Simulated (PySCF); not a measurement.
Gas-phase reaction: InCH3 + H2 + Cl2 → InH2Cl + CH3Cl

Method: PySCF energies plus ideal-gas RRHO corrections (1 bar). † marks an energy on the PBE0/def2-TZVP geometry and frequencies. CCSD(T) freezes the core. All species are closed-shell singlets. In: scalar-relativistic def2 core potential, no spin-orbit coupling. InCH3, InH2Cl: computed as isolated molecules; such fragments, hydroxides, amides, oligomers or adducts are transient or little studied in the gas. CCSD(T) isn't extrapolated to the basis-set limit.

BLYP/def2-TZVP† gives ΔH°(298 K) = -207 kJ.

What do LDA/def2-TZVP†, PBE/def2-TZVP†, CCSD(T)/def2-TZVPP† give?

LDA/def2-TZVP†: -268 kJ; PBE/def2-TZVP†: -232 kJ; CCSD(T)/def2-TZVPP†: -255 kJ. For scale, ΔH°(298 K) is -207 kJ at this level, -262 kJ at ωB97M-V/def2-TZVP†, and runs from -294 to -207 kJ over the 18 levels computed.
